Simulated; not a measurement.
An input for the program (SnO2 (Pnnm)):

```yaml
crystal:
  lattice:
    - [4.788004, 0.0, 0.0]
    - [0.0, 4.866582, 0.0]
    - [0.0, 0.0, 3.240898]
  atoms:
    - { symbol: Sn, position: [0.5, 0.5, 0.5] }
    - { symbol: Sn, position: [0.0, 0.0, 0.0] }
    - { symbol: O, position: [0.291855, 0.321042, 0.0] }
    - { symbol: O, position: [0.791855, 0.178958, 0.5] }
    - { symbol: O, position: [0.208145, 0.821042, 0.5] }
    - { symbol: O, position: [0.708145, 0.678958, 0.0] }
kpoints:
  mp_grid: { grid: [4, 4, 4] }
hamiltonian:
  xc: pbe
scf:
  occupations: { method: fixed }
gw:
  n_empty_bands: 485
  ecut_chi: 200.0
  qp_bands: [v2, c2]
  qp_kpoints: band_edges
  screening: { model: godby_needs }
```

```sh
dft run input.yaml --threads 3 --pin off --max-ram 64512MiB --backend cuda --events-out ev --progress --plain --runs-dir out --devices 1 --max-vram 24GiB  # rebuilt from the run's record
```

How long will it take on 1 × NVIDIA H100 80GB HBM3 (shared by 3 runs) with 3 threads of AMD EPYC 7R13 (Zen 3), shared host, and how much memory?

It took 37 s; on shared hardware allow 19 s to 75 s. Peak host memory was 2.9 GiB. The sizes that set the cost: 1479 plane waves a state, 27 irreducible k points, 511 bands summed, 495 plane waves in the screening and 6 SCF cycles.

The screening grows as filled bands × empty bands × pairs of k points, times the square of the screening basis for the matrix.

[Paths, hosts, dates, memory and timing lines, banners, echoed tables and standing remarks are left out of the program output.]

[Logs are printed without paths, hosts, clocks, repeated set-up lines and the standing remarks that a program may print on its own settings, such as how far it seeks lower states.]

[Runs of the session that timed out or met a known fault of the program may be left out.]

[Cells called generated may have been cut or substituted from an entry of the Crystallography Open Database or the Materials Project.]

[Hosts, paths, dates, database ids (printed as entryN), source tags and the programs' standing remarks are cut or masked in the printed files.]
